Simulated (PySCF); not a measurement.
Gas-phase reaction: 2 GeH₃ = Ge₂H₆

Computed with PySCF and rigid-rotor harmonic-oscillator thermochemistry at 1 bar. † marks an energy on the PBE0/def2-TZVP geometry and frequencies. MP2 and CCSD(T) freeze the core. Open shells (unrestricted): GeH₃ (multiplicity 2); the rest are closed-shell singlets. B3LYP is the form with VWN-RPA correlation. Ge: all electrons, no relativistic terms. GeH₃: computed as isolated molecules; such fragments, hydroxides, amides, oligomers or adducts are transient or little studied in the gas. MP2 isn't extrapolated to the basis-set limit; its ΔH°(298 K) is -277.9 kJ in def2-SVP and -299.2 kJ in def2-TZVPP. CCSD(T) isn't extrapolated to the basis-set limit; its ΔH°(298 K) is -273.9 kJ in def2-SVP and -294.5 kJ in def2-TZVPP. The harmonic model lacks anharmonicity and excited electronic states, which grow with temperature; levels with a mode under 35 cm⁻¹ are left out. Internal rotation in Ge₂H₆ is treated as a harmonic vibration of one conformer, which makes the entropy rough.

| level | ΔE electronic, kJ | ΔH°(298 K), kJ | ΔS°(298 K), J/K | ΔG°(1600 K), kJ |
|---|---|---|---|---|
| B3LYP/def2-TZVP† | -285 | -274 | -160 | -32 |
| CCSD(T)/def2-SVP† | -285 | -274 | -160 | -32 |
| M06-2X/def2-TZVP† | -274 | -262 | -160 | -21 |
| MP2/def2-TZVPP† | -311 | -299 | -160 | -57 |
| ωB97M-V/def2-TZVP† | -301 | -290 | -160 | -48 |
ΔH° is lowest at MP2/def2-TZVPP† and highest at M06-2X/def2-TZVP†. No reference value is set beside these.
